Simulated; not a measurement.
How far to go with the plane-wave cutoff: MnS (R3m, 4 atoms in the cell)

```
MnS
1.0
    5.24610     2.62305     2.62305
    2.62305     5.24610     2.62305
    2.62305     2.62305     5.24610
Mn S
2 2
Cartesian
  0.02886   0.02886   0.02886
  5.24610   5.24610   5.24610
  2.62305   2.62305   2.62305
  7.86915   7.86915   7.86915
```
Moments meant for the start (each program seeds them in its own way; μB, in the order of the atoms Mn Mn S S): 5.0 -5.0 0.0 0.0.

Level of theory: PBE (plane waves, PAW).

Base settings: basis.ecutwfc = 420 eV; kpoints.mp_grid.grid = 5 5 5; hamiltonian.xc = pbe; hamiltonian.pseudopotentials = {kind: paw} (the program's default PAW files); magnetization.spin_polarized = true; scf.occupations.method = fermi_dirac; scf.occupations.width = 0.02 eV.

The second cell is the first with its lattice scaled by 0.98.

The mesh stays at the base's, so the ladder's end is converged at best in this setting alone.

The first pressure column holds the program's estimate of the finite-basis (Pulay) stress, which hides part of the cutoff error; the other is without it.

Only quantities that move along the ladder and can be compared are tabulated.

The count of work is k-points × plane waves × bands × iterations; it is no time. 

The starting cell has typed, rounded lattice constants, without a prior relaxation at this level. Its lattice was rescaled by up to half a per cent. One atom was moved a little off its site on purpose. The magnetic order is the one reached from the typed start; others were not searched systematically. In the base run, with a pressure of about -4 GPa the cell is away from its equilibrium volume at this level.

| basis.ecutwfc | free energy less the last step's (meV/atom) | energy of the compressed cell less the first (meV/atom) | pressure (GPa) | pressure without the Pulay estimate (GPa) | largest difference of a force vector from the last step's (eV/Å) | count of work / last |
|---|---|---|---|---|---|---|
| 145 eV | 30456.46 | -13.72 | -34.52 | -940.09 | 2.051 | 0.072 |
| 170 eV | 12707.84 | -87.58 | -9.03 | -455.90 | 0.620 | 0.072 |
| 190 eV | 6308.96 | 77.46 | -3.28 | -254.07 | 0.133 | 0.077 |
| 210 eV | 3123.99 | -39.28 | 1.53 | -143.31 | 0.006 | 0.085 |
| 230 eV | 1421.05 | 30.43 | -1.79 | -77.30 | 0.075 | 0.10 |
| 250 eV | 636.21 | -4.48 | -3.77 | -42.14 | 0.035 | 0.12 |
| 295 eV | 90.59 | -16.04 | -4.29 | -11.75 | 0.008 | 0.15 |
| 335 eV | 13.13 | -15.85 | -4.40 | -5.59 | 0.001 | 0.19 |
| 380 eV | 3.44 | -16.21 | -4.40 | -4.50 | 0.000 | 0.23 |
| 420 eV | 2.65 | -16.26 | -4.41 | -4.45 | 0.000 | 0.27 |
| 460 eV | 1.97 | -16.23 | -4.41 | -4.45 | 0.000 | 0.31 |
| 505 eV | 1.37 | -16.24 | -4.41 | -4.44 | 0.000 | 0.35 |
| 565 eV | 0.89 | -16.22 | -4.41 | -4.43 | 0.000 | 0.41 |
| 630 eV | 0.55 | -16.22 | -4.41 | -4.42 | 0.000 | 0.49 |
| 735 eV | 0.20 | -16.20 | -4.40 | -4.41 | 0.000 | 0.61 |
| 840 eV | 0.08 | -16.20 | -4.40 | -4.41 | 0.000 | 0.75 |
| 1010 eV | 0.00 | -16.19 | -4.40 | -4.41 | 0.000 | 1.0 |

Coarsest basis.ecutwfc that holds the free energy within 1 meV/atom of the last step, with all finer ones: 565 eV, at 0.41 of the last step's count of work; the step before is off by 1.4 meV/atom.

Coarsest basis.ecutwfc that holds the pressure within 0.5 GPa of the last step, with all finer ones: 295 eV, at 0.15 of the last step's count of work; the step before is off by 0.63 GPa.

Coarsest basis.ecutwfc that holds the forces within 0.02 eV/Å of the last step, with all finer ones: 295 eV, at 0.15 of the last step's count of work; the step before is off by 0.035 eV/Å.

The energy difference between the two cells stays within 1 meV/atom of the last step's from 295 eV on, the total only from 565 eV on: much of the error is common to both cells and cancels.

At the lowest cutoff the pressure without the Pulay estimate lies 936 GPa under the last step's, the usual sign of Pulay stress in an incomplete plane-wave basis.

Keys are those of the program.
